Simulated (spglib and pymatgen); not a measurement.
```cif
data_Mg4Nd4Sn4
_chemical_formula_sum 'Nd4 Mg4 Sn4'
_space_group_name_H-M_alt 'I4/mmm'
_space_group_IT_number 139
_space_group_name_Hall '-I 4 2'
_cell_length_a 4.50233
_cell_length_b 4.50233
_cell_length_c 16.21642
_cell_angle_alpha 90.000
_cell_angle_beta 90.000
_cell_angle_gamma 90.000
loop_
_atom_site_label
_atom_site_type_symbol
_atom_site_symmetry_multiplicity
_atom_site_Wyckoff_symbol
_atom_site_fract_x
_atom_site_fract_y
_atom_site_fract_z
_atom_site_occupancy
Nd1 Nd 4 e 0.00000 0.00000 0.33486 1
Mg1 Mg 4 c 0.00000 0.50000 0.00000 1
Sn1 Sn 4 e 0.00000 0.00000 0.13346 1
```

Describe the stacking of atomic layers parallel to (100) and the surface mesh of an ideal cut.

Surface mesh 4.502 Å × 16.216 Å, angle 90.0°, area 73.01 Å². The stacking repeats (up to a lateral shift) every 2.251 Å. Layers (atoms within 0.1 Å grouped), per mesh:

| layer | height (Å) | atoms | gap to next (Å) |
|---|---|---|---|
| 1 | 0.00 | Mg2 Nd2 Sn2 | 2.25 |

The structure is the DFT-relaxed one (GGA, GGA+U or r2SCAN) of Materials Project entry mp-1077034. Analysis: spglib and pymatgen, 0.01 Å.
